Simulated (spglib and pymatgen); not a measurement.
## TbSnPt in Pnma

Space group Pnma (No. 62); a = 7.1786 Å, b = 4.4915 Å, c = 7.9278 Å, α = β = γ = 90.00°

| atom | site | symmetry | x | y | z |
|---|---|---|---|---|---|
| Tb | 4c | .m. | 0.0123 | 0.2500 | 0.8056 |
| Sn | 4c | .m. | 0.1752 | 0.2500 | 0.4168 |
| Pt | 4c | .m. | 0.2831 | 0.2500 | 0.0923 |

The cell is strained by -2 % along [001]; perpendicular directions and fractional coordinates are kept.

What space group results, and how do the sites split?

Orthorhombic, point group mmm (order 8, from 8), Pearson symbol oP12. Sites in one of the equivalent settings:

Space group Pnma (No. 62); a = 7.179 Å, b = 4.492 Å, c = 7.769 Å, α = 90.00°, β = 90.00°, γ = 90.00°

| atom | site | symmetry | x | y | z |
|---|---|---|---|---|---|
| Tb | 4c | .m. | 0.0123 | 0.2500 | 0.8056 |
| Sn | 4c | .m. | 0.1752 | 0.2500 | 0.4168 |
| Pt | 4c | .m. | 0.2831 | 0.2500 | 0.0923 |

Coordinates from mp-22238 of the Materials Project (computed, not measured). By spglib and pymatgen, symprec 0.01 Å.
